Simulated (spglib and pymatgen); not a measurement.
Nd3CuSnSe7 in P6₃

Space group P6₃ (No. 173); a = b = 10.5953 Å, c = 6.3462 Å, α = β = 90.00°, γ = 120.00°

```tsv
atom	site	symmetry	x	y	z
Nd	6c	1	0.3560	0.1381	0.4583
Cu	2a	3..	0.0000	0.0000	0.0076
Sn	2b	3..	0.3333	0.6667	0.3814
Se	6c	1	0.0854	0.5151	0.2103
Se	2b	3..	0.6667	0.3333	0.2742
Se	6c	1	0.1544	0.2560	0.4960
```

All Cu atoms are moved by 0.15 Å along [001], the rest is kept.

Problem. Give the symmetry of the changed crystal and its independent sites.

Solution. Hexagonal, point group 6 (order 6, from 6), Pearson symbol hP24. Sites in one of the equivalent settings:

Space group P6₃ (No. 173); a = b = 10.5953 Å, c = 6.3462 Å, α = β = 90.00°, γ = 120.00°

```json
[
 {"atom": "Nd", "site": "6c", "symmetry": "1", "x": "0.3560", "y": "0.1381", "z": "0.4583"},
 {"atom": "Cu", "site": "2a", "symmetry": "3..", "x": "0.0000", "y": "0.0000", "z": "0.0312"},
 {"atom": "Sn", "site": "2b", "symmetry": "3..", "x": "0.3333", "y": "0.6667", "z": "0.3814"},
 {"atom": "Se", "site": "6c", "symmetry": "1", "x": "0.0854", "y": "0.5151", "z": "0.2103"},
 {"atom": "Se", "site": "2b", "symmetry": "3..", "x": "0.6667", "y": "0.3333", "z": "0.2742"},
 {"atom": "Se", "site": "6c", "symmetry": "1", "x": "0.1544", "y": "0.2560", "z": "0.4960"}
]
```

Structure: Materials Project mp-18303, relaxed with DFT. Analysis: spglib and pymatgen, 0.01 Å.
